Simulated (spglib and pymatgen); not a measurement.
Simulated powder pattern, Cu Kα, λ = 1.54184 Å (kinematic, ideal powder, no thermal factors, no anomalous dispersion; the 14 strongest lines at most, above 1 %, up to 2θ = 90°):

| 2θ (°) | I/Imax (%) |
|---|---|
| 10.57 | 34 |
| 31.10 | 100 |
| 33.39 | 22 |
| 34.19 | 36 |
| 34.68 | 22 |
| 35.43 | 67 |
| 39.93 | 25 |
| 40.18 | 43 |
| 40.92 | 18 |
| 41.02 | 16 |
| 47.32 | 18 |
| 53.76 | 20 |
| 57.94 | 16 |
| 64.67 | 17 |

Q: To which candidate does the pattern belong?
(A) YbIn4Pt, Cmcm (No. 63), a = 4.4883 Å, b = 16.7403 Å, c = 7.6842 Å, α = β = γ = 90.00°
(B) YbPPt, P-6m2 (No. 187), a = b = 4.0767 Å, c = 4.0959 Å, α = β = 90.00°, γ = 120.00°
(C) YbIn5Co, P4/mmm (No. 123), a = b = 4.5908 Å, c = 7.6075 Å, α = β = γ = 90.00°
(D) YbInPt, P-62m (No. 189), a = b = 7.5895 Å, c = 4.0183 Å, α = β = 90.00°, γ = 120.00°

A: A, YbIn4Pt, Cmcm (No. 63), a = 4.4883 Å, b = 16.7403 Å, c = 7.6842 Å, α = β = γ = 90.00°

Other candidates: YbPPt, DFT-relaxed, Materials Project mp-9828; YbInPt, DFT-relaxed, Materials Project mp-1078378; YbIn5Co, DFT-relaxed, Materials Project mp-20972.

Structure: Materials Project mp-21897, relaxed with DFT. (spglib and pymatgen; tolerance 0.01 Å.)
